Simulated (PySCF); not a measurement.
CH$_{6}$AsF$_{2}$Ga (SMILES [AsH3].[CH3][Ga]([F])[F]), singlet, geometry from GFN2-xTB (such geometries of metal compounds can be far from the true shape); CASSCF(4,4)/STO-3G run with PySCF.

The PySCF input:
```python
from pyscf import gto, scf, mcscf
import numpy

mol = gto.M(
    atom='''
Ga   -0.04411834    0.62861765    0.89070145
F     1.69622150    0.45596655    1.10611686
F    -0.89898613   -0.78001309    1.52632286
C    -0.93731036    2.39181783    0.50163057
H    -1.59121256    2.66339297    1.32880771
H    -1.53311496    2.30460454   -0.40574934
H    -0.17429095    3.15621574    0.36971973
As    0.07673391   -1.02022511   -1.51697758
H     0.86675555   -2.09463781   -0.86418293
H     0.73684955   -1.29953957   -2.84129367
H    -1.02079334   -1.98424235   -1.84052749
''',
    basis='sto-3g',
    verbose=4,
)

mf = scf.RHF(mol)
mf.kernel()
mc = mcscf.CASSCF(mf, 4, 4)
mc.fix_spin_(ss=0.0)
mc.kernel()
occ = numpy.linalg.eigvalsh(mc.fcisolver.make_rdm1(mc.ci, mc.ncas, mc.nelecas))[::-1]
ss = mc.fcisolver.spin_square(mc.ci, mc.ncas, mc.nelecas)[0]
print('natural occupations', occ.round(4), ' <S^2>', round(ss, 4))
```

The log (banner, timings and long lists left out):

```
PySCF version 2.14.0

[INPUT] verbose = 4
[INPUT] num. atoms = 11
[INPUT] num. electrons = 94
[INPUT] charge = 0
[INPUT] spin (= nelec alpha-beta = 2S) = 0
[INPUT] symmetry False subgroup None
[INPUT] Mole.unit = angstrom
[INPUT] Symbol           X                Y                Z      unit          X                Y                Z       unit  Magmom
[...]
nuclear repulsion = 661.031996406408
number of shells = 31
number of NR pGTOs = 171
number of NR cGTOs = 57
basis = sto-3g
ecp = {}

******** <class 'pyscf.scf.hf.RHF'> ********
method = RHF
initial guess = minao
damping factor = 0
level_shift factor = 0
DIIS = <class 'pyscf.scf.diis.CDIIS'>
diis_start_cycle = 1
diis_space = 8
diis_damp = 0
SCF conv_tol = 1e-09
SCF conv_tol_grad = None
SCF max_cycles = 50
direct_scf = True
direct_scf_tol = 1e-13
Set gradient conv threshold to 3.16228e-05
Initial guess from minao.
init E= -4341.17600415111
[...]
cycle= 1 E= -4346.8714697024  delta_E= -5.7  |g|= 0.678  |ddm|= 3.47
[...]
cycle= 2 E= -4347.12691333184  delta_E= -0.255  |g|= 0.17  |ddm|= 1.52
[...]
cycle= 3 E= -4347.14067254457  delta_E= -0.0138  |g|= 0.0495  |ddm|= 0.334
[...]
cycle= 4 E= -4347.14239809373  delta_E= -0.00173  |g|= 0.0176  |ddm|= 0.121
[...]
cycle= 5 E= -4347.14267329612  delta_E= -0.000275  |g|= 0.00447  |ddm|= 0.0588
[...]
cycle= 6 E= -4347.14270111515  delta_E= -2.78e-05  |g|= 0.002  |ddm|= 0.0179
[...]
cycle= 7 E= -4347.14270871274  delta_E= -7.6e-06  |g|= 0.000861  |ddm|= 0.0116
[...]
cycle= 8 E= -4347.14271038821  delta_E= -1.68e-06  |g|= 0.000367  |ddm|= 0.00564
[...]
cycle= 9 E= -4347.14271074337  delta_E= -3.55e-07  |g|= 0.000127  |ddm|= 0.00313
[...]
cycle= 10 E= -4347.14271078277  delta_E= -3.94e-08  |g|= 6.6e-05  |ddm|= 0.000838
[...]
cycle= 11 E= -4347.1427107963  delta_E= -1.35e-08  |g|= 2.39e-05  |ddm|= 0.000599
[...]
cycle= 12 E= -4347.14271079801  delta_E= -1.72e-09  |g|= 5e-06  |ddm|= 0.000261
[...]
cycle= 13 E= -4347.14271079808  delta_E= -6.37e-11  |g|= 2.03e-06  |ddm|= 3.1e-05
[...]
Extra cycle  E= -4347.14271079807  delta_E= 9.09e-12  |g|= 1.36e-06  |ddm|= 6.2e-06
converged SCF energy = -4347.14271079807

******** <class 'pyscf.mcscf.mc1step.CASSCF'> ********
CAS (2e+2e, 4o), ncore = 45, nvir = 8
max_cycle_macro = 50
max_cycle_micro = 4
conv_tol = 1e-07
conv_tol_grad = None
orbital rotation max_stepsize = 0.02
orbital rotation threshold for CI restart = 0.01
augmented hessian ah_max_cycle = 30
augmented hessian ah_conv_tol = 1e-12
augmented hessian ah_linear dependence = 1e-14
augmented hessian ah_level shift = 1e-08
augmented hessian ah_start_tol = 2.5
augmented hessian ah_start_cycle = 3
augmented hessian ah_grad_trust_region = 3
kf_trust_region = 3
kf_interval = 4
ci_response_space = 4
ci_grad_trust_region = 3
with_dep4 0
natorb = False
canonicalization = True
sorting_mo_energy = False
ao2mo_level = 2
internal_rotation = False
******** <class 'pyscf.fci.addons.SpinPenaltyFCISolver'> ********
max. cycles = 50
conv_tol = 1e-08
davidson only = True
linear dependence = 1e-12
level shift = 0.001
max iter space = 12
nroots = 1
pspace_size = 400
spin = None
CASCI E = -4347.14319317839  S^2 = 0.0000000
Set conv_tol_grad to 0.000316228
macro iter   1 (  7 JK    2 micro), CASSCF E = -4347.14350617898  dE = -3.13000592e-04  S^2 = 0.0000000
               |grad[o]|=0.00381  |grad[c]|=0.0161  |ddm|=0.00736  |maxRot[o]|=0.0687
macro iter   2 ( 21 JK    4 micro), CASSCF E = -4347.14476645545  dE = -1.26027646e-03  S^2 = 0.0000000
               |grad[o]|=0.00583  |grad[c]|=0.0257  |ddm|=0.192  |maxRot[o]|=0.216
macro iter   3 ( 21 JK    4 micro), CASSCF E = -4347.14776923300  dE = -3.00277756e-03  S^2 = 0.0000000
               |grad[o]|=0.0259  |grad[c]|=0.0465  |ddm|= 0.05  |maxRot[o]|=0.171
macro iter   4 ( 17 JK    4 micro), CASSCF E = -4347.15032326328  dE = -2.55403028e-03  S^2 = 0.0000000
               |grad[o]|=0.024  |grad[c]|=0.0526  |ddm|=0.0124  |maxRot[o]|=0.113
macro iter   5 ( 21 JK    4 micro), CASSCF E = -4347.15102682803  dE = -7.03564748e-04  S^2 = 0.0000000
               |grad[o]|=0.0215  |grad[c]|=0.0403  |ddm|=0.0463  |maxRot[o]|=0.0937
macro iter   6 (  7 JK    2 micro), CASSCF E = -4347.15530889961  dE = -4.28207158e-03  S^2 = 0.0000000
               |grad[o]|=0.0224  |grad[c]|=0.0394  |ddm|=0.0425  |maxRot[o]|=0.0698
macro iter   7 ( 21 JK    4 micro), CASSCF E = -4347.15811192085  dE = -2.80302124e-03  S^2 = 0.0000000
               |grad[o]|=0.0237  |grad[c]|=0.0149  |ddm|=0.0166  |maxRot[o]|=0.116
macro iter   8 ( 21 JK    4 micro), CASSCF E = -4347.15806238710  dE =  4.95337508e-05  S^2 = 0.0000000
               |grad[o]|=0.0208  |grad[c]|=0.0154  |ddm|=0.015  |maxRot[o]|=0.0696
macro iter   9 ( 21 JK    4 micro), CASSCF E = -4347.16001945121  dE = -1.95706411e-03  S^2 = 0.0000000
               |grad[o]|=0.0239  |grad[c]|=0.0257  |ddm|=0.0225  |maxRot[o]|= 0.08
macro iter  10 ( 21 JK    4 micro), CASSCF E = -4347.16130903475  dE = -1.28958354e-03  S^2 = 0.0000000
               |grad[o]|=0.0194  |grad[c]|=0.0245  |ddm|=0.0152  |maxRot[o]|=0.0941
macro iter  11 ( 21 JK    4 micro), CASSCF E = -4347.16151546982  dE = -2.06435067e-04  S^2 = 0.0000000
               |grad[o]|=0.0162  |grad[c]|=0.0283  |ddm|=0.0248  |maxRot[o]|=0.0547
macro iter  12 ( 21 JK    4 micro), CASSCF E = -4347.16132423191  dE =  1.91237915e-04  S^2 = 0.0000000
               |grad[o]|=0.0156  |grad[c]|=0.0364  |ddm|=0.0357  |maxRot[o]|=0.023
macro iter  13 ( 21 JK    4 micro), CASSCF E = -4347.16273488936  dE = -1.41065746e-03  S^2 = 0.0000000
               |grad[o]|=0.0157  |grad[c]|=0.00496  |ddm|=0.00459  |maxRot[o]|=0.0428
macro iter  14 ( 21 JK    4 micro), CASSCF E = -4347.16332064493  dE = -5.85755571e-04  S^2 = 0.0000000
               |grad[o]|=0.0135  |grad[c]|=0.0124  |ddm|=0.0132  |maxRot[o]|=0.0386
macro iter  15 ( 17 JK    4 micro), CASSCF E = -4347.16551040945  dE = -2.18976451e-03  S^2 = 0.0000000
               |grad[o]|=0.0124  |grad[c]|=0.0304  |ddm|=0.028  |maxRot[o]|=0.0671
[...]
               |grad[o]|=0.0027  |grad[c]|=0.00208  |ddm|=0.00696  |maxRot[o]|=0.0518
macro iter  22 ( 21 JK    4 micro), CASSCF E = -4347.17254727209  dE = -7.09673504e-05  S^2 = 0.0000000
               |grad[o]|=0.00373  |grad[c]|=0.002  |ddm|=0.00312  |maxRot[o]|=0.0096
macro iter  23 (  7 JK    2 micro), CASSCF E = -4347.17277037212  dE = -2.23100028e-04  S^2 = 0.0000000
               |grad[o]|=0.00237  |grad[c]|=0.00199  |ddm|=0.00476  |maxRot[o]|=0.0382
macro iter  24 ( 15 JK    4 micro), CASSCF E = -4347.17178962175  dE =  9.80750367e-04  S^2 = 0.0000000
               |grad[o]|=0.00125  |grad[c]|=0.0163  |ddm|=0.0177  |maxRot[o]|=0.0914
macro iter  25 ( 21 JK    4 micro), CASSCF E = -4347.17191157939  dE = -1.21957640e-04  S^2 = 0.0000000
               |grad[o]|=0.00533  |grad[c]|=0.0016  |ddm|=0.00371  |maxRot[o]|=0.0164
macro iter  26 (  7 JK    2 micro), CASSCF E = -4347.17237508359  dE = -4.63504200e-04  S^2 = 0.0000000
               |grad[o]|=0.00401  |grad[c]|=0.000556  |ddm|=0.00772  |maxRot[o]|=0.0329
macro iter  27 (  7 JK    2 micro), CASSCF E = -4347.17275084638  dE = -3.75762795e-04  S^2 = 0.0000000
               |grad[o]|=0.00283  |grad[c]|=0.00232  |ddm|=0.00918  |maxRot[o]|=0.048
macro iter  28 ( 15 JK    4 micro), CASSCF E = -4347.17168399093  dE =  1.06685546e-03  S^2 = 0.0000000
               |grad[o]|=0.00187  |grad[c]|=0.0128  |ddm|=0.0172  |maxRot[o]|=0.102
macro iter  29 ( 21 JK    4 micro), CASSCF E = -4347.17183668743  dE = -1.52696504e-04  S^2 = 0.0000000
               |grad[o]|=0.00559  |grad[c]|=0.00223  |ddm|=0.00404  |maxRot[o]|=0.0151
macro iter  30 (  7 JK    2 micro), CASSCF E = -4347.17230337052  dE = -4.66683086e-04  S^2 = 0.0000000
               |grad[o]|=0.00435  |grad[c]|=0.00097  |ddm|=0.00777  |maxRot[o]|=0.0349
macro iter  31 (  7 JK    2 micro), CASSCF E = -4347.17270390848  dE = -4.00537959e-04  S^2 = 0.0000000
               |grad[o]|=0.00305  |grad[c]|=0.000839  |ddm|=0.00907  |maxRot[o]|=0.0494
macro iter  32 (  5 JK    2 micro), CASSCF E = -4347.17279606579  dE = -9.21573146e-05  S^2 = 0.0000000
               |grad[o]|=0.00199  |grad[c]|=0.00111  |ddm|=0.00315  |maxRot[o]|=0.0252
macro iter  33 ( 14 JK    4 micro), CASSCF E = -4347.17235988033  dE =  4.36185460e-04  S^2 = 0.0000000
               |grad[o]|=0.00125  |grad[c]|=0.00873  |ddm|=0.00814  |maxRot[o]|=0.0938
macro iter  34 ( 21 JK    4 micro), CASSCF E = -4347.17241463942  dE = -5.47590853e-05  S^2 = 0.0000000
               |grad[o]|=0.00333  |grad[c]|=0.00123  |ddm|=0.00211  |maxRot[o]|=0.00864
macro iter  35 ( 17 JK    4 micro), CASSCF E = -4347.17263758231  dE = -2.22942893e-04  S^2 = 0.0000000
               |grad[o]|=0.00267  |grad[c]|=0.00257  |ddm|=0.00407  |maxRot[o]|=0.0367
macro iter  36 (  7 JK    2 micro), CASSCF E = -4347.17279447289  dE = -1.56890584e-04  S^2 = 0.0000000
               |grad[o]|=0.00177  |grad[c]|=0.0012  |ddm|=0.00404  |maxRot[o]|=0.0507
macro iter  37 ( 14 JK    4 micro), CASSCF E = -4347.17237241668  dE =  4.22056211e-04  S^2 = 0.0000000
               |grad[o]|=0.00105  |grad[c]|=0.00732  |ddm|=0.00698  |maxRot[o]|=0.0998
macro iter  38 ( 20 JK    4 micro), CASSCF E = -4347.17252911060  dE = -1.56693915e-04  S^2 = 0.0000000
               |grad[o]|=0.00329  |grad[c]|=0.00137  |ddm|=0.000535  |maxRot[o]|=0.0206
macro iter  39 ( 21 JK    4 micro), CASSCF E = -4347.17253168916  dE = -2.57855936e-06  S^2 = 0.0000000
               |grad[o]|=0.0022  |grad[c]|=0.00219  |ddm|=0.00332  |maxRot[o]|=0.00218
macro iter  40 (  7 JK    2 micro), CASSCF E = -4347.17273679026  dE = -2.05101104e-04  S^2 = 0.0000000
               |grad[o]|=0.00219  |grad[c]|=0.000516  |ddm|=0.0043  |maxRot[o]|=0.0497
macro iter  41 (  5 JK    2 micro), CASSCF E = -4347.17279229413  dE = -5.55038669e-05  S^2 = 0.0000000
               |grad[o]|=0.00129  |grad[c]|=0.000515  |ddm|=0.00168  |maxRot[o]|=0.0253
macro iter  42 ( 14 JK    4 micro), CASSCF E = -4347.17234323569  dE =  4.49058434e-04  S^2 = 0.0000000
               |grad[o]|=0.000884  |grad[c]|=0.0072  |ddm|=0.0073  |maxRot[o]|=0.102
macro iter  43 ( 16 JK    4 micro), CASSCF E = -4347.17255803746  dE = -2.14801762e-04  S^2 = 0.0000000
               |grad[o]|=0.00334  |grad[c]|=0.00121  |ddm|=0.00315  |maxRot[o]|=0.0312
macro iter  44 (  7 JK    2 micro), CASSCF E = -4347.17271185344  dE = -1.53815988e-04  S^2 = 0.0000000
               |grad[o]|=0.00208  |grad[c]|=0.000354  |ddm|=0.00313  |maxRot[o]|=0.0367
macro iter  45 (  6 JK    2 micro), CASSCF E = -4347.17279555174  dE = -8.36982963e-05  S^2 = 0.0000000
               |grad[o]|=0.00154  |grad[c]|=0.000631  |ddm|=0.00242  |maxRot[o]|=0.0362
macro iter  46 ( 14 JK    4 micro), CASSCF E = -4347.17242098592  dE =  3.74565819e-04  S^2 = 0.0000000
               |grad[o]|=0.000924  |grad[c]|=0.00655  |ddm|=0.00654  |maxRot[o]|=0.0908
macro iter  47 ( 16 JK    4 micro), CASSCF E = -4347.17261810803  dE = -1.97122105e-04  S^2 = 0.0000000
               |grad[o]|=0.00298  |grad[c]|=0.00111  |ddm|=0.0032  |maxRot[o]|=0.0319
macro iter  48 (  7 JK    2 micro), CASSCF E = -4347.17274635184  dE = -1.28243811e-04  S^2 = 0.0000000
               |grad[o]|=0.00182  |grad[c]|=0.000399  |ddm|=0.00279  |maxRot[o]|=0.0354
macro iter  49 (  6 JK    2 micro), CASSCF E = -4347.17280744137  dE = -6.10895286e-05  S^2 = 0.0000000
               |grad[o]|=0.0013  |grad[c]|=0.000687  |ddm|=0.00222  |maxRot[o]|=0.0354
macro iter  50 ( 14 JK    4 micro), CASSCF E = -4347.17281154042  dE = -4.09905351e-06  S^2 = 0.0000000
               |grad[o]|=0.000709  |grad[c]|=0.000352  |ddm|=0.000667  |maxRot[o]|=0.00666
1-step CASSCF not converged,  50 macro (683 JK 159 micro) steps
CASSCF canonicalization
Density matrix diagonal elements [1.97760235 1.9636734  0.01896496 0.0397593 ]
CASSCF energy = -4347.17281154042
CASCI E = -4347.17281154042  E(CI) = -6.01103605802655  S^2 = 0.0000000
natural occupations [1.983  1.9601 0.0404 0.0165]  <S^2> 0.0
```

Convergence was not reached.
